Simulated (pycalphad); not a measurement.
An equivalent pycalphad script:

```python
from pycalphad import Database, equilibrium, calculate, variables as v
import numpy as np
db = Database('COST507.tdb')
comps = ['AL', 'ZN', 'SN', 'VA']
phases = ['BCT_A5', 'FCC_A1', 'HCP_ZN', 'LIQUID']
eq = equilibrium(db, comps, phases, {v.X('ZN'): 0.0417, v.X('SN'): 0.0652, v.T: np.arange(1100, 349, -20), v.P: 101325, v.N: 1}, output=['HM', 'SM'])
```

Source of the numbers: pycalphad with the COST 507 light-alloy database (1999); pressure 1 atm. The data set is of 1999 and partly superseded. Phase fractions are per mole of atoms.

Results at three of the temperatures:

```
T = 1100.00 K, P = 101325 Pa, N = 1 mol of atoms
G = -55733 J/mol, H = 35354 J/mol, S = 82.81 J/(mol K)  (SER reference)
chemical potentials (J/mol): Al -51056, Zn -91831, Sn -96705
phase             fraction      x(Al)      x(Zn)      x(Sn)
LIQUID              1.0000     0.8931     0.0417     0.0652
```

```
T = 820.00 K, P = 101325 Pa, N = 1 mol of atoms
G = -34249 J/mol, H = 17183 J/mol, S = 62.72 J/(mol K)  (SER reference)
chemical potentials (J/mol): Al -31464, Zn -56014, Sn -58475
phase             fraction      x(Al)      x(Zn)      x(Sn)
FCC_A1              0.8255     0.9721     0.0266     0.0014
LIQUID              0.1745     0.5196     0.1133     0.3671
```

```
T = 580.00 K, P = 101325 Pa, N = 1 mol of atoms
G = -20728 J/mol, H = 8579 J/mol, S = 50.53 J/(mol K)  (SER reference)
chemical potentials (J/mol): Al -19228, Zn -31469, Sn -34409
phase             fraction      x(Al)      x(Zn)      x(Sn)
FCC_A1              0.9228     0.9640     0.0359   0.000146
LIQUID              0.0772     0.0458     0.1112     0.8430
```

Changes of the phase set, refined by bisection:

| T (K) | phases above | phases below |
|---|---|---|
| 886.7 | LIQUID | FCC_A1 + LIQUID |
| 479.2 | FCC_A1 + LIQUID | BCT_A5 + FCC_A1 + LIQUID |
| 476.0 | BCT_A5 + FCC_A1 + LIQUID | BCT_A5 + FCC_A1 |
| 446.8 | BCT_A5 + FCC_A1 | BCT_A5 + FCC_A1 + HCP_ZN |

FCC_A1 is fcc; HCP_ZN is hcp (Zn); BCT_A5 is bct (Sn).
